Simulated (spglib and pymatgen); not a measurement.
```xyz
16
Lattice="4.4112 0.0000 0.0000 0.0000 4.4112 0.0000 0.0000 0.0000 6.5328" Properties=species:S:1:pos:R:3 pbc="T T T"
Mg     0.0000     0.0000     0.0000
Mg     2.2056     2.2056     0.0000
Mg     0.0000     0.0000     3.2664
Mg     2.2056     2.2056     3.2664
Co     0.0000     2.2056     4.8492
Co     2.2056     0.0000     1.6836
H      0.0000     2.2056     3.3032
H      2.2056     0.0000     3.2296
H      1.0636     3.2691     5.0338
H      3.3476     3.2691     5.0338
H      3.3476     1.1420     5.0338
H      1.0636     1.1420     5.0338
H      3.2691     3.3476     1.4990
H      1.1420     3.3476     1.4990
H      1.1420     1.0636     1.4990
H      3.2691     1.0636     1.4990
```

Task: What is the symmetry of this crystal? Give space group, standard cell and sites.

Result: Tetragonal, point group 4/mmm, Pearson symbol tP16; the primitive cell holds 16 atoms. Sites, in one of the equivalent choices of origin:

Space group P4/nmm, origin choice 1 (No. 129); a = b = 4.4112 Å, c = 6.5328 Å, α = β = γ = 90.00°

```
atom  site  symmetry       x       y       z
----  ----  --------  ------  ------  ------
Mg      2a      -4m2  0.0000  0.0000  0.0000
Mg      2b      -4m2  0.5000  0.5000  0.5000
Co      2c       4mm  0.5000  0.0000  0.2577
H       2c       4mm  0.5000  0.0000  0.4944
H       8j       ..m  0.2589  0.2411  0.2295
```

Coordinates from mp-642660 of the Materials Project (computed, not measured). Worked out with spglib and pymatgen to 0.01 Å.
